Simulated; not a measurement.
Input (CCSD(T)/aug-cc-pV(D+d)Z):
A basis named .json is the Basis Set Exchange file of that set.

Input for the program:
```yaml
crystal:
  periodic: [false, false, false]
  atoms:
    - {symbol: Si, position_ang: [0.47670027, 0.09758039, 0.07895092]}
    - {symbol: Cl, position_ang: [-0.03080007, -1.30903185, -1.45979217]}
    - {symbol: Cl, position_ang: [-0.53934245, -0.68873122, 1.74192991]}
    - {symbol: Cl, position_ang: [-0.80774318, 1.71404676, -0.50507511]}
    - {symbol: N, position_ang: [2.02148733, 0.38438684, 0.42792680]}
    - {symbol: H, position_ang: [2.59984185, 0.76634378, -0.31086515]}
basis:
  gaussian:
    orbitals: aug-cc-pV_D+d_Z.json
total_charge: -1
magnetization: {spin_polarized: false}
correlation: {method: ccsd_t, electrons: outside_noble_gas}
output: {forces: true}
```

Output:

```
Functional definition: HF
integrals: 0.51 GiB planned
1561 factors; integrals over basis functions are off by at most 9.8e-4 eV
0.92 GiB of device memory are held for the factors and their scratch space
mean field: 1.20 GiB planned
mean field evaluation 1: about -46873.4159 eV, gradient 4.0e1 eV
mean field evaluation 2: about -46873.4834 eV, gradient 4.0e1 eV
mean field evaluation 4: about -46877.2459 eV, gradient 3.0e0 eV
mean field evaluation 8: about -46877.2908 eV, gradient 3.5e-1 eV
mean field evaluation 16: about -46873.4133 eV, gradient 4.0e1 eV
mean field -46877.29174719 eV, -1722.7086971396 hartree, gradient 5.9e-6 eV, S^2 0.000000; 0 other end points of the search recorded, 0 dependent functions left out
21 core orbitals not correlated
reference -46877.29174719 eV, -1722.7086971396 hartree; 16, 16 occupied and 123, 123 virtual orbitals, 1561 factors
densities: 5.64 GiB planned
second order -20.19706281 eV of doubles, -0.00000000 eV of singles
coupled cluster: 2.20 GiB planned
cycle   1  -20.76349889 eV  change   -5.7e-1 eV  update   1.1e-1
cycle   2  -21.17654035 eV  change   -4.1e-1 eV  update   3.2e-2
cycle   3  -21.29211579 eV  change   -1.2e-1 eV  update   1.8e-2
cycle   4  -21.29081704 eV  change    1.3e-3 eV  update   4.3e-3
cycle   5  -21.28782592 eV  change    3.0e-3 eV  update   2.2e-3
cycle   6  -21.28783382 eV  change   -7.9e-6 eV  update   7.2e-4
cycle   7  -21.28786566 eV  change   -3.2e-5 eV  update   3.0e-4
cycle   8  -21.28786134 eV  change    4.3e-6 eV  update   1.0e-4
cycle   9  -21.28788525 eV  change   -2.4e-5 eV  update   3.5e-5
cycle  10  -21.28789018 eV  change   -4.9e-6 eV  update   1.4e-5
cycle  11  -21.28787566 eV  change    1.5e-5 eV  update   5.8e-6
perturbative correction -0.77330329 eV, -0.0284183719 hartree
the calculation of the forces begins
0.92 GiB of device memory are held for the factors and their scratch space
Total energy: -46899.35292614 eV, -1723.5194305126 hartree
Atom 0 at     0.476700     0.097580     0.078951 Å, force    -0.581949    -0.077677    -0.227626 eV/Å
Atom 1 at    -0.030800    -1.309032    -1.459792 Å, force    -0.069488    -0.127191    -0.139994 eV/Å
Atom 2 at    -0.539342    -0.688731     1.741930 Å, force    -0.112453    -0.091127     0.197036 eV/Å
Atom 3 at    -0.807743     1.714047    -0.505075 Å, force    -0.137187     0.136225    -0.056805 eV/Å
Atom 4 at     2.021487     0.384387     0.427927 Å, force     0.617685    -0.016792     0.555839 eV/Å
Atom 5 at     2.599842     0.766344    -0.310865 Å, force     0.283393     0.176561    -0.328450 eV/Å
Dipole moment:    -0.463443    -0.040499    -0.248909 e Å
```

It need not be the lowest isomer of its formula. Whether it binds its extra electron was not tested at this geometry.
